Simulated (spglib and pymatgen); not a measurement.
## PrAsO4 in I4₁/amd

```cif
data_As4O16Pr4
_chemical_formula_sum 'Pr4 As4 O16'
_space_group_name_H-M_alt 'I41/amd :1'
_space_group_IT_number 141
_space_group_name_Hall 'I 4bw 2bw -1bw'
_cell_length_a 7.33915
_cell_length_b 7.33915
_cell_length_c 6.51035
_cell_angle_alpha 90.000
_cell_angle_beta 90.000
_cell_angle_gamma 90.000
loop_
_atom_site_label
_atom_site_type_symbol
_atom_site_symmetry_multiplicity
_atom_site_Wyckoff_symbol
_atom_site_fract_x
_atom_site_fract_y
_atom_site_fract_z
_atom_site_occupancy
Pr1 Pr 4 a 0.00000 0.00000 0.00000 1
As1 As 4 b 0.00000 0.00000 0.50000 1
O1 O 16 h 0.32205 0.00000 0.08331 1
```

**Question.** What layers does a cut along (110) meet, and what is the surface unit cell?

**Answer.** Surface mesh 6.126 Å × 6.126 Å, angle 115.8°, area 33.79 Å². The stacking repeats (up to a lateral shift) every 5.190 Å. Layers (atoms within 0.1 Å grouped), per mesh:

| layer | height (Å) | atoms | formal charge | gap to next (Å) |
|---|---|---|---|---|
| 1 | 0.00 | O2 | -4 | 0.75 |
| 2 | 0.75 | O2 | -4 | 0.92 |
| 3 | 1.67 | As Pr | +8 | 0.92 |
| 4 | 2.59 | O2 | -4 | 0.75 |
| 5 | 3.34 | O2 | -4 | 0.92 |
| 6 | 4.27 | As Pr | +8 | 0.92 |

With formal charges Pr +3, As +5, O -2: the layers are charged, but a repeat unit that starts at layer 2 has no dipole, Tasker type II (non-polar for that cut).

Coordinates from mp-768863 of the Materials Project (computed, not measured). (spglib and pymatgen; tolerance 0.01 Å.)
